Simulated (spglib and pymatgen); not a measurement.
EuCd: a form to analyse

This cell was written in a non-standard basis with a shifted origin.

```
EuCd
1.0
   -2.70467     3.00423    -5.44835
   -1.19125    -1.84626    -3.24252
   -6.24643    -2.42827    -1.05395
Cd Eu
2 2
Direct
  0.63068   0.46638   0.54386
  0.13068   0.46638   0.04386
  0.63068   0.46638   0.04386
  0.13068   0.46638   0.54386
```

Problem. Find the space group, the conventional cell and the occupied Wyckoff positions.

Solution. Cubic, point group m-3m, Pearson symbol cP2, CsCl type structure; the primitive cell holds 2 atoms. Sites, in one of the equivalent choices of origin:

Space group Pm-3m (No. 221); a = 3.917 Å, b = 3.917 Å, c = 3.917 Å, α = 90.00°, β = 90.00°, γ = 90.00°

| atom | site | symmetry | x | y | z |
|---|---|---|---|---|---|
| Eu | 1b | m-3m | 0.5000 | 0.5000 | 0.5000 |
| Cd | 1a | m-3m | 0.0000 | 0.0000 | 0.0000 |

The structure is the DFT-relaxed one (GGA, GGA+U or r2SCAN) of Materials Project entry mp-580236. By spglib and pymatgen, symprec 0.01 Å.
